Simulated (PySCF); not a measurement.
Gas-phase reaction: AlCl2OH = AlCl2 + O + H

Computed with PySCF and rigid-rotor harmonic-oscillator thermochemistry at 1 bar. † marks an energy on the PBE0/def2-TZVP geometry and frequencies. CCSD(T) freezes the core. Open shells (unrestricted): AlCl2 (multiplicity 2), O (multiplicity 3, electronic degeneracy 9), H (multiplicity 2); the rest are closed-shell singlets. Spin-orbit splitting is ignored; it lowers the true energy and changes the entropy of O. B3LYP is the form with VWN-RPA correlation. AlCl2OH: computed as isolated molecules; such fragments, hydroxides, amides, oligomers or adducts are transient or little studied in the gas. CCSD(T) isn't extrapolated to the basis-set limit; its ΔH°(298 K) is 892.0 kJ in def2-SVP and 940.7 kJ in def2-TZVPP. The harmonic model lacks anharmonicity and excited electronic states, which grow with temperature; levels with a mode under 35 cm⁻¹ are left out.

ΔH° and ΔS° at 298 K: B3LYP/def2-TZVP† 933 kJ, 243 J/K; CCSD(T)/def2-TZVPP† 941 kJ, 243 J/K; HF/def2-TZVP† 651 kJ, 243 J/K; M06-2X/def2-TZVP† 948 kJ, 243 J/K; PBE0/def2-QZVP† 929 kJ, 243 J/K; PBE0/def2-SVP† 916 kJ, 243 J/K.

Task: With the heat capacities included, give log10 K (1 bar) at 800, 1200, 1600, 1800, 2500 K from B3LYP/def2-TZVP†, CCSD(T)/def2-TZVPP†, HF/def2-TZVP†, M06-2X/def2-TZVP†, PBE0/def2-QZVP†, PBE0/def2-SVP†.

Result: 
| T (K) | B3LYP/def2-TZVP† | CCSD(T)/def2-TZVPP† | HF/def2-TZVP† | M06-2X/def2-TZVP† | PBE0/def2-QZVP† | PBE0/def2-SVP† |
|---|---|---|---|---|---|---|
| 800 | -48.1 | -48.6 | -29.7 | -49.0 | -47.8 | -46.9 |
| 1200 | -27.7 | -28.0 | -15.4 | -28.3 | -27.5 | -26.9 |
| 1600 | -17.5 | -17.7 | -8.3 | -18.0 | -17.3 | -16.9 |
| 1800 | -14.1 | -14.3 | -5.9 | -14.5 | -14.0 | -13.6 |
| 2500 | -6.5 | -6.6 | -0.6 | -6.8 | -6.4 | -6.1 |
